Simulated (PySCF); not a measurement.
Level of theory: PySCF with TPSSh-D3(BJ)/def2-TZVP // TPSS-D3(BJ)/def2-SVP. Isolated molecules, 0 K electronic values unless said otherwise. One relaxed conformer stands for a flexible species; it need not be the lowest. 

Reference species: [Zn(NH2)(SH)] (neutral, multiplicity 1).

```yaml
coordination_number: 2
mean_distance_from_the_central_atom_to_its_bonded_neighbours: 2.005 Å
charge on the central atom (Mulliken): 0.42 e
charge on the central atom (meta-Löwdin): 1.11 e
```

After one change: the coordination number stays essentially unchanged; the mean distance from the central atom to its bonded neighbours falls by 0.220 Å; the charge on the central atom (Mulliken) rises by 0.22 e; the charge on the central atom (meta-Löwdin) rises by 0.14 e.

Name the change that produced these shifts. The new species is one of these.
A. [Zn(NH2)(Br)]
B. [Zn(NH2)(F)]
C. [Zn(NH2)(N(CH3)2)]
D. [Zn(NH2)(CH3)]

B, [Zn(NH2)(F)]
